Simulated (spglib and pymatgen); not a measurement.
## Sm₂SnS₅ structure problem

This cell was written in a non-standard basis with a shifted origin.

```xyz
16
Lattice="5.1097 1.9306 -5.6206 -10.1593 8.9871 4.7801 11.9553 -6.5980 -2.3267" Properties=species:S:1:pos:R:3 pbc="T T T"
S      2.5565     2.4606     0.9730
S      9.9453    -2.1766    -2.9676
S      1.3369     5.4009    -0.9974
S      5.7106     1.7810    -3.7214
S      2.7160     2.6818    -2.4065
S     -3.4212     5.7597     2.1364
S     -0.4515     3.4807     2.1817
S     10.4366     0.0413    -5.4870
S     -3.0695     8.0491    -0.3505
S     -6.3908     8.0386     2.0911
Sm     1.7962     4.9528    -3.9446
Sm     6.6304    -0.4900    -2.1833
Sm     0.2956     2.6741    -0.6271
Sm     3.0213    -0.1419     0.1197
Sn     5.1113     3.4259    -1.8373
Sn    -0.8663     6.7250    -0.6739
```

### Question
Reduce this cell to its standard setting and name the space group.

### Answer
Orthorhombic, point group mmm, Pearson symbol oP16; the primitive cell holds 16 atoms. Sites, in one of the equivalent choices of origin:

Space group Pbam (No. 55); a = 7.838 Å, b = 11.421 Å, c = 3.867 Å, α = β = γ = 90.00°

```json
[
 {"atom": "Sm", "site": "4h", "symmetry": "..m", "x": "0.0350", "y": "0.3270", "z": "0.5000"},
 {"atom": "Sn", "site": "2a", "symmetry": "..2/m", "x": "0.0000", "y": "0.0000", "z": "0.0000"},
 {"atom": "S", "site": "4h", "symmetry": "..m", "x": "0.1705", "y": "0.0914", "z": "0.5000"},
 {"atom": "S", "site": "4g", "symmetry": "..m", "x": "0.3287", "y": "0.3060", "z": "0.0000"},
 {"atom": "S", "site": "2c", "symmetry": "..2/m", "x": "0.0000", "y": "0.5000", "z": "0.0000"}
]
```

Structure: Materials Project mp-7355, relaxed with DFT. Worked out with spglib and pymatgen to 0.01 Å.
